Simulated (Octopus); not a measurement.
Octopus ground-state run: input file and output.

```
CalculationMode = gs
UnitsOutput = eV_Angstrom
PseudopotentialSet = hgh_lda
XCFunctional = lda_x + lda_c_pw
Radius = 6.5*angstrom
Spacing = 0.2*angstrom
ExtraStates = 3
MaximumIter = 120
%Coordinates
 "K" | 0.0000*angstrom | 0.0000*angstrom | -2.3000*angstrom
 "K" | 0.0000*angstrom | 0.0000*angstrom | 2.3000*angstrom
%
```

Standard output (machine lines, clocks, some sections and iterations left out):

```
Running octopus

Version                : 16.4
Configuration options  :  openmp mpi libxc_fxc libxc_kxc
Optional libraries     : libvdwxc metis scalapack

************************** Calculation Mode **************************
Input: [CalculationMode = gs]
**********************************************************************

Input: [SpinComponents = unpolarized]

******************************* Space ********************************
Octopus will run in 3 dimension(s).
Octopus will treat the system as periodic in 0 dimension(s).
**********************************************************************

Input: [AllElectronType = no]
Input: [PseudopotentialSet = hgh_lda]
Reading Coordinates from Coordinates block

****************************** Species *******************************
  Species 'K'
    type             : pseudopotential
    file             : 'K.hgh'
    file format      : HGH
    valence charge   : 1.0
    atomic number    :  19
    form on file     : kleinman-bylander
    lmax             : 2
    llocal           : -1
    projectors per l : 3
    total projectors : 9
    application form : kleinman-bylander
    orbitals         :  1
    bound orbitals   :  1

**********************************************************************

Input: [CurvMethod = curv_affine]
Input: [DerivativesStencil = stencil_star]
Input: [SmearingFunction = semiconducting]
Input: [SymmetrizeDensity = no]

******************************* States *******************************
Total electronic charge  =        2.000
Number of states         =        4
States block-size        =        4
**********************************************************************

******************************** Grid ********************************
Simulation Box:
  Type = minimum
  Radius  [A] =   6.500
Main mesh:
  Spacing [A] = ( 0.200, 0.200, 0.200)    volume/point [A^3] =      0.00800
  # inner mesh =     217037
  # total mesh =     284973
  Grid Cutoff [eV] =   940.075316    Grid Cutoff [Ry] =    69.094267
**********************************************************************

Input: [StatesPack = yes]
Input: [StatesOrthogonalization = cholesky_serial]

**************************** Theory Level ****************************
Input: [TheoryLevel = kohn_sham]

Exchange-correlation:
  Exchange
    Slater exchange (LDA)
    [1] P. A. M. Dirac.,  Math. Proc. Cambridge Philos. Soc. 26, 376 (1930)
    [2] F. Bloch.,  Z. Phys. 57, 545 (1929)
  Correlation
    Perdew & Wang (LDA)
    [1] J. P. Perdew and Y. Wang.,  Phys. Rev. B 45, 13244 (1992)

**********************************************************************

****************************** Hartree *******************************
Input: [DressedOrbitals = no]
The chosen Poisson solver is 'interpolating scaling functions'
**********************************************************************

Input: [FilterPotentials = filter_TS]
Info: Pseudopotential for K
  Radii for localized parts:
    local part     =  0.0 A
    non-local part =  2.8 A
    orbitals       =  8.0 A

Input: [RelativisticCorrection = non_relativistic]
Input: [DFTULevel = dft_u_none]
Input: [MagneticConstrain = 0]

Info: Generating external potential
Input: [InteractionTiming = timing_exact]
Info: Could not find 'restart/gs' directory for restart.
Info: No restart information will be read.

**************************** Eigensolver *****************************
Input: [Eigensolver = cg]
Input: [Preconditioner = pre_filter]
Input: [PreconditionerFilterFactor = 0.5000]
Input: [SubspaceDiagonalization = standard]
**********************************************************************

Input: [MixField = potential] (what to mix during SCF cycles)
Input: [MixingScheme = broyden]
Info: Mixing uses    4 steps and restarts after   20 steps.
Input: [LCAOStart = lcao_states]
Input: [LCAOScaleFactor = 1.000]
Input: [LCAOMaximumOrbitalRadius = 10.58 A]
Info: Unnormalized total charge =      1.995954
Info: Renormalized total charge =      2.000000
Info: Setting up Hamiltonian.
Info: Performing initial LCAO calculation with      2 orbitals.
Info: Getting Hamiltonian matrix elements.

Eigenvalues [eV]
 #st  Spin   Eigenvalue      Occupation
   1   --    -2.808275       2.000000
   2   --    -1.893723       0.000000
Generating random wavefunctions for states        3 and above
Orthogonalizing wavefunctions.
Info: Ground-state restart information will be written to 'restart/gs'.
Info: SCF using real wavefunctions.
Info: Starting SCF iteration.

*********************** SCF CYCLE ITER #    1 ************************
 etot  = -9.77111365E+00 abs_ev   =  2.30E-01 rel_ev   =  3.93E-02
 ediff =        3.59E-01 abs_dens =  4.48E-01 rel_dens =  2.24E-01
Matrix vector products: 15
Converged eigenvectors: 0

#  State  Eigenvalue [eV]  Occupation    Error
      1       -2.923214    2.000000   ( 5.3E-02)
      2       -2.025493    0.000000   ( 4.1E-02)
      3        7.606350    0.000000   ( 1.6E+00)
      4       54.605509    0.000000   ( 2.8E+00)

**********************************************************************

*********************** SCF CYCLE ITER #    2 ************************
 etot  = -1.02522461E+01 abs_ev   =  8.25E-02 rel_ev   =  1.43E-02
 ediff =        1.77E-02 abs_dens =  3.26E-01 rel_dens =  1.63E-01
Matrix vector products: 58
Converged eigenvectors: 0

#  State  Eigenvalue [eV]  Occupation    Error
      1       -2.881964    2.000000   ( 1.1E-02)
      2       -2.000625    0.000000   ( 8.0E-03)
      3        1.440101    0.000000   ( 3.1E-01)
      4        6.052172    0.000000   ( 5.1E-01)

**********************************************************************

*********************** SCF CYCLE ITER #    3 ************************
 etot  = -1.07434644E+01 abs_ev   =  1.41E-01 rel_ev   =  2.39E-02
 ediff =        1.81E-02 abs_dens =  1.84E-01 rel_dens =  9.22E-02
Matrix vector products: 91
Converged eigenvectors: 0

#  State  Eigenvalue [eV]  Occupation    Error
      1       -2.952664    2.000000   ( 3.1E-03)
      2       -2.036452    0.000000   ( 1.2E-03)
      3       -0.644624    0.000000   ( 8.6E-02)
      4        0.461754    0.000000   ( 1.2E-01)

**********************************************************************

[...]

*********************** SCF CYCLE ITER #   17 ************************
 etot  = -9.25624322E+00 abs_ev   =  1.67E-06 rel_ev   =  3.28E-07
 ediff =        1.46E-07 abs_dens =  1.74E-06 rel_dens =  8.68E-07
Matrix vector products: 72
Converged eigenvectors: 2

#  State  Eigenvalue [eV]  Occupation    Error
      1       -2.543055    2.000000   ( 9.3E-08)
      2       -1.829517    0.000000   ( 9.1E-08)
      3       -0.796172    0.000000   ( 2.1E-07)
      4       -0.699941    0.000000   ( 3.6E-04)

**********************************************************************

*********************** SCF CYCLE ITER #   18 ************************
 etot  = -9.25624252E+00 abs_ev   =  9.72E-07 rel_ev   =  1.91E-07
 ediff =        2.56E-08 abs_dens =  7.69E-07 rel_dens =  3.84E-07
Matrix vector products: 65
Converged eigenvectors: 2

#  State  Eigenvalue [eV]  Occupation    Error
      1       -2.543055    2.000000   ( 9.5E-08)
      2       -1.829517    0.000000   ( 7.6E-08)
      3       -0.796171    0.000000   ( 1.2E-07)
      4       -0.700552    0.000000   ( 1.4E-03)

**********************************************************************

Info: SCF converged in   18 iterations

Info: Number of matrix-vector products:       1448

Octopus emitted 4 warnings.

** Warning:
**   The XCFunctional that you selected does not match the one used to generate the pseudopotentials.

** Warning:
**   Unable to read wavefunctions. Starting from scratch!

** Warning:
**   Cannot do LCAO for all states because there are not enough atomic orbitals. Required: 4. Available: 2. 2 orbitals will be randomized.

** Warning:
**   Some of the states are not fully converged!
```
